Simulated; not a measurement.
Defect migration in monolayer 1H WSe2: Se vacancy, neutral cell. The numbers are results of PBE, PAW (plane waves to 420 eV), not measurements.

Settings: 48 host sites, the relaxed PBE lattice, the Γ point alone, smearing 0.01 eV, spin-restricted, no image-charge correction. No zero-point or tunnelling terms. Spin-orbit coupling is left out. The charge state is imposed; whether it is stable for some Fermi level was not computed. Forms of the defect that were not tried may lie lower.

Image 5 of the converged band (a nearby Se atom hops onto the vacant site), 0.58 eV above the start, with the true forces in eV/Å:

```xyz
47
Lattice="13.281 0.000 0.000 -6.640 11.502 0.000 0.000 0.000 20.000" Properties=species:S:1:pos:R:3:forces:R:3 pbc="T T T"
W      0.120     1.879    10.038    0.1628   -0.0321    0.2219
W     -1.647     4.767    10.013    0.0214   -0.0064    0.0373
W     -3.318     7.615     9.995    0.0333    0.0785    0.0402
W     -4.878    10.569    10.022   -0.0463   -0.0915   -0.0523
W      3.495     1.895     9.885    0.1078   -0.0279    0.0405
W      1.660     4.806     9.988    0.0602    0.0058    0.0364
W     -0.018     7.689    10.023    0.0327   -0.0058   -0.0133
W     -1.679    10.655     9.951    0.1647   -0.0239   -0.1005
W      6.535     1.876     9.909    0.0261   -0.0311    0.0170
W      4.985     4.798     9.956    0.0217   -0.0070   -0.0098
W      3.308     7.700    10.021    0.0156   -0.0163   -0.0099
W      1.629    10.580    10.007   -0.0049   -0.0183   -0.0365
W      9.964     1.923    10.019    0.0234   -0.0141    0.0235
W      8.279     4.774     9.997    0.0275    0.0041    0.0145
W      6.655     7.696    10.023    0.0110   -0.0225   -0.0155
W      4.994    10.578    10.037    0.0383   -0.0411    0.0145
Se     0.046     3.801    11.679    0.0260    0.0689    0.0783
Se    -1.658     6.683    11.687    0.0151    0.0237    0.0065
Se    -3.261     9.532    11.660    0.1246    0.2541   -0.0222
Se     2.243     0.882    11.762   -1.7707    0.3989   -0.4188
Se     3.360     3.807    11.604    0.0935   -0.0312    0.0339
Se     1.652     6.720    11.687    0.0276    0.0148    0.0165
Se    -0.067     9.686    11.669    0.0433   -0.0246   -0.0250
Se     8.197     0.995    11.651   -0.0018   -0.0240   -0.0100
Se     6.573     3.759    11.633    0.0160   -0.0117   -0.0151
Se     4.979     6.708    11.667    0.0173   -0.0075   -0.0112
Se     3.300     9.626    11.694   -0.0068   -0.0077   -0.0179
Se    11.672     0.984    11.701   -0.0042   -0.0279    0.0488
Se     9.947     3.832    11.683    0.0081   -0.0054    0.0233
Se     8.286     6.685    11.686    0.0280    0.0248   -0.0016
Se     6.697     9.642    11.689    0.0052   -0.0890    0.0062
Se     1.745     0.967     8.314    0.0490    0.0074    0.0719
Se     0.017     3.791     8.345    0.0432   -0.0525    0.1046
Se    -1.642     6.685     8.334   -0.0026   -0.0116    0.0253
Se    -3.291     9.556     8.331    0.0679   -0.0070   -0.0557
Se     5.001     0.933     8.140    0.1075   -0.0008   -0.0532
Se     3.314     3.873     8.268    0.0270   -0.0985    0.0525
Se     1.646     6.750     8.343    0.0229   -0.0428   -0.0109
Se    -0.043     9.609     8.344    0.0790   -0.0600   -0.1008
Se     8.296     0.985     8.316    0.0421    0.0079   -0.0067
Se     6.641     3.819     8.282    0.0428   -0.0080    0.0045
Se     4.980     6.770     8.339    0.0103   -0.0177   -0.0261
Se     3.321     9.625     8.356    0.0340   -0.0019   -0.0063
Se    11.669     0.985     8.369    0.0931    0.0060    0.1034
Se     9.961     3.823     8.337    0.0310   -0.0047    0.0235
Se     8.275     6.699     8.328    0.0592    0.0113    0.0184
Se     6.676     9.634     8.374   -0.0229   -0.0340   -0.0440
```
